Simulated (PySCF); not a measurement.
Gas-phase reaction: 2 GeH4 ⇌ 2 GeH3 + H2

Computed with PySCF and rigid-rotor harmonic-oscillator thermochemistry at 1 bar. † marks an energy on the PBE0/def2-TZVP geometry and frequencies; other levels use their own. Open shells (unrestricted): GeH3 (multiplicity 2); the rest are closed-shell singlets. B3LYP is the form with VWN-RPA correlation. Ge: all electrons, no relativistic terms. GeH3: computed as isolated molecules; such fragments, hydroxides, amides, oligomers or adducts are transient or little studied in the gas.

PBE0/def2-TZVP gives ΔH°(298 K) = 271 kJ.

### Question
What do PBE/def2-SVP, B3LYP/def2-TZVP†, ωB97M-V/def2-TZVP† give?

### Answer
PBE/def2-SVP: 276 kJ; B3LYP/def2-TZVP†: 265 kJ; ωB97M-V/def2-TZVP†: 277 kJ. For scale, ΔH°(298 K) is 271 kJ at this level, 277 kJ at ωB97M-V/def2-TZVP†, and runs from 214 to 320 kJ over the 20 levels computed († marks an energy on the PBE0/def2-TZVP geometry).
